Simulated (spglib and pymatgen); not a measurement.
Eu₂O₃ in C2/m

Space group C2/m (No. 12); a = 14.169 Å, b = 3.631 Å, c = 8.842 Å, α = γ = 90.00°, β = 100.06°

```csv
atom,site,symmetry,x,y,z
Eu,4i,m,0.1901,0.5000,0.1375
Eu,4i,m,0.3639,0.0000,0.5106
Eu,4i,m,0.0316,0.0000,0.8154
O,4i,m,0.2095,0.0000,0.6247
O,4i,m,0.1251,0.0000,0.2875
O,2b,2/m,0.0000,0.5000,0.0000
O,4i,m,0.4713,0.0000,0.3424
O,4i,m,0.3267,0.5000,0.0307
```

Q: Do the factor-group analysis of the Γ-point phonons.

A: Point group 2/m, 15 atoms in the primitive cell, 45 modes. Γ = 14Ag + 7Bg + 8Au + 16Bu. Acoustic: Au + 2Bu. IR active: 7Au + 14Bu. Raman active: 14Ag + 7Bg. Silent: none. (Labels as in phonopy's character tables, standard setting.)

Q: Which tensor components does the point group allow?

A: 
- Point group = 2/m
- Centre of inversion = yes
- Chiral (Sohncke) group = no
- Spontaneous polarisation = forbidden
- Dielectric tensor = 4 independent; non-zero ε11, ε22, ε33, ε13
- Piezoelectric tensor = all zero
- Elastic tensor = 13 independent; non-zero C11, C12, C13, C15, C22, C23, C25, C33, C35, C44, C46, C55, C66

(Cartesian frame: b along y, a along x; Voigt indices.)

The structure is the DFT-relaxed one (GGA, GGA+U or r2SCAN) of Materials Project entry mp-647924. (spglib and pymatgen; tolerance 0.01 Å.)
